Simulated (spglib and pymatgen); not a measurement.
Space group P4/mbm (No. 127); a = b = 7.2500 Å, c = 8.1523 Å, α = β = γ = 90.00°

| atom | site | symmetry | x | y | z |
|---|---|---|---|---|---|
| Tb | 8k | ..m | 0.3192 | 0.1808 | 0.2238 |
| Tb | 2b | 4/m.. | 0.5000 | 0.5000 | 0.5000 |
| Si | 4h | m.2m | 0.1145 | 0.3855 | 0.5000 |
| B | 8i | m.. | 0.0393 | 0.1718 | 0.0000 |
| B | 4g | m.2m | 0.0910 | 0.4090 | 0.0000 |
| B | 4e | 4.. | 0.0000 | 0.0000 | 0.1601 |

Task: Decompose the zone-centre vibrations into irreducible representations and say which are IR or Raman active.

Result: Point group 4/mmm, 30 atoms in the primitive cell, 90 modes. Γ = 7A1g + 6A2g + 5B1g + 6B2g + 9Eg + 4A1u + 7A2u + 5B1u + 2B2u + 15Eu. Acoustic: A2u + Eu. IR active: 6A2u + 14Eu. Raman active: 7A1g + 5B1g + 6B2g + 9Eg. Silent: 6A2g + 4A1u + 5B1u + 2B2u. (Labels as in phonopy's character tables, standard setting.)

The structure is the DFT-relaxed one (GGA, GGA+U or r2SCAN) of Materials Project entry mp-1208405. Worked out with spglib and pymatgen to 0.01 Å.
